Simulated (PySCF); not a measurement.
Gas-phase reaction: 2 InCl + 2 ClF = 2 InCl₂ + F₂

Energies from PySCF, thermal terms from the rigid-rotor harmonic-oscillator model, ideal gas at 1 bar. † marks an energy on the PBE0/def2-TZVP geometry and frequencies. MP2 and CCSD(T) freeze the core. Open shells (unrestricted): InCl₂ (multiplicity 2); the rest are closed-shell singlets. In: scalar-relativistic def2 core potential, no spin-orbit coupling. InCl₂: computed as isolated molecules; such fragments, hydroxides, amides, oligomers or adducts are transient or little studied in the gas. MP2 isn't extrapolated to the basis-set limit; its ΔH°(298 K) is -85.5 kJ in def2-SVP and -0.1 kJ in def2-TZVPP. CCSD(T) isn't extrapolated to the basis-set limit; its ΔH°(298 K) is -58.0 kJ in def2-SVP and -10.8 kJ in def2-TZVPP. The harmonic model lacks anharmonicity and excited electronic states, which grow with temperature; levels with a mode under 35 cm⁻¹ are left out. Soft modes under 120 cm⁻¹ make the harmonic entropy rough for InCl₂.

ΔH° and ΔS° at 298 K: BLYP/def2-TZVP† 35 kJ, -102 J/K; CCSD(T)/def2-TZVPP† -11 kJ, -102 J/K; HF/def2-TZVP† -67 kJ, -102 J/K; M06-2X/def2-TZVP† -32 kJ, -102 J/K; MP2/def2-SVP† -85 kJ, -102 J/K.

Question: With the heat capacities included, give log10 K (1 bar) at 1000, 1200, 1400, 1600, 2000 K from BLYP/def2-TZVP†, CCSD(T)/def2-TZVPP†, HF/def2-TZVP†, M06-2X/def2-TZVP†, MP2/def2-SVP†.

Answer: 
| T (K) | BLYP/def2-TZVP† | CCSD(T)/def2-TZVPP† | HF/def2-TZVP† | M06-2X/def2-TZVP† | MP2/def2-SVP† |
|---|---|---|---|---|---|
| 1000 | -7.0 | -4.6 | -1.7 | -3.5 | -0.7 |
| 1200 | -6.7 | -4.7 | -2.3 | -3.8 | -1.5 |
| 1400 | -6.4 | -4.7 | -2.7 | -3.9 | -2.0 |
| 1600 | -6.3 | -4.8 | -2.9 | -4.1 | -2.3 |
| 2000 | -6.0 | -4.8 | -3.3 | -4.2 | -2.9 |
